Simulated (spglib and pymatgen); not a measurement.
YbGaPt: orthorhombic, a = 7.0807 Å, b = 4.3213 Å, c = 7.7095 Å, α = 90.00°, β = 90.00°, γ = 90.00°.

### Question
Give the spacings of the planes (232) and (-2 3 1) and the angle between them.

### Answer
d(232) = 1.261 Å, d(-2 3 1) = 1.315 Å, angle between normals 43.7°; both lie in the zone [-1 -2 4].

### Question
Compute d for (3 0 -2) and (031) and their interplanar angle.

### Answer
d(3 0 -2) = 2.013 Å, d(031) = 1.416 Å, angle between normals 95.5°; both lie in the zone [2 -1 3].

### Question
Compute d for (-1 1 1) and (113) and their interplanar angle.

### Answer
d(-1 1 1) = 3.327 Å, d(113) = 2.109 Å, angle between normals 53.8°; both lie in the zone [1 2 -1].

Structure: Materials Project mp-864912, relaxed with DFT. Analysis: spglib and pymatgen, 0.01 Å.
